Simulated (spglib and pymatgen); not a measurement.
Tm₂MgGe₂: a form to analyse

Space group P4/mbm (No. 127); a = 7.1529 Å, b = 7.1529 Å, c = 4.1629 Å, α = 90.00°, β = 90.00°, γ = 90.00°

```json
[
 {"atom": "Tm", "site": "4h", "symmetry": "m.2m", "x": "0.3229", "y": "0.1771", "z": "0.5000"},
 {"atom": "Mg", "site": "2a", "symmetry": "4/m..", "x": "0.0000", "y": "0.0000", "z": "0.0000"},
 {"atom": "Ge", "site": "4g", "symmetry": "m.2m", "x": "0.1241", "y": "0.3759", "z": "0.0000"}
]
```

### Question
Compute the powder pattern for Cu Kα radiation (λ = 1.54184 Å).

### Answer
Simulated powder pattern, Cu Kα, λ = 1.54184 Å (kinematic, ideal powder, no thermal factors, no anomalous dispersion; the 30 strongest lines at most, above 1 %, up to 2θ = 90°):

| 2θ (°) | d (Å) | I/Imax (%) | hkl |
|---|---|---|---|
| 17.53 | 5.058 | 16 | (110) |
| 21.34 | 4.163 | 9.1 | (001) |
| 24.90 | 3.576 | 16 | (200) |
| 27.89 | 3.199 | 14 | (210) |
| 33.02 | 2.713 | 27 | (201) |
| 35.39 | 2.537 | 100 | (211) |
| 35.50 | 2.529 | 4.7 | (220) |
| 39.85 | 2.262 | 18 | (310) |
| 41.79 | 2.161 | 2.7 | (221) |
| 43.48 | 2.081 | 16 | (002) |
| 45.73 | 1.984 | 5.2 | (320) |
| 50.75 | 1.799 | 5.0 | (202) |
| 51.08 | 1.788 | 3.3 | (400) |
| 52.45 | 1.745 | 5.3 | (212) |
| 52.77 | 1.735 | 12 | (410) |
| 54.42 | 1.686 | 8.6 | (330) |
| 57.56 | 1.601 | 18 | (411) |
| 59.12 | 1.563 | 7.6 | (331) |
| 60.44 | 1.532 | 11 | (312) |
| 64.94 | 1.436 | 3.6 | (322) |
| 69.27 | 1.356 | 2.6 | (402) |
| 70.69 | 1.333 | 10.0 | (412) |
| 70.89 | 1.329 | 5.0 | (511) |
| 72.09 | 1.310 | 7.4 | (332) |
| 73.16 | 1.294 | 2.8 | (203) |
| 74.54 | 1.273 | 11 | (213) |
| 75.07 | 1.265 | 7.3 | (521) |
| 81.86 | 1.177 | 6.9 | (531) |
| 84.54 | 1.146 | 3.1 | (601) |
| 89.88 | 1.091 | 2.9 | (621) |

Coordinates from mp-865403 of the Materials Project (computed, not measured). (spglib and pymatgen; tolerance 0.01 Å.)
